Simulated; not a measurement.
composition TiAl, cell Ti24Al24, first heated far above this temperature, then brought to it, at a temperature that wasn't checked against the liquidus, so perhaps supercooled [in the run: it was liquid; mean temperature 1866 K (target 1870 K)]; MD at a mean temperature of 1866 K and a mean pressure of 0.1 GPa, 6.0 ps sampled (in preparation the cell's shape was held), k-points: one point, (1/4, 1/4, 1/4), no spin polarisation or spin-orbit coupling.

Prepared by CHGNet MD, then a few hundred DFT steps. The atoms began on random sites, so units and networks may differ from a laboratory melt's. Atoms moved only 2.5 Å² (mean square) in the hot stage, so mixing may be incomplete. On the run's last frame a denser k-mesh moved the forces by 0.034 eV/Å rms, the static pressure by 0.00 GPa and the free energy by -2 meV/atom, which is about how far such values are converged. Warnings of the run: stress scf threshold loose, symmetry auto disabled.

### Question
Predict the first peak of g(Al-Ti); coordination of Ti (bonds up to Al-Ti 3.90, Ti-Ti 3.98 Å); Ti-Ti-Ti angle from PBE.

### Answer

The first peak of g(Al-Ti) is 2.78 Å, height 3.2, the coordination of Ti (bonds up to Al-Ti 3.90, Ti-Ti 3.98 Å) is 13.2 (13-fold 34 %, 14-fold 29 %, 12-fold 20 %) and the Ti-Ti-Ti angle is mean 97°, spread 34°, most frequent near 56°.
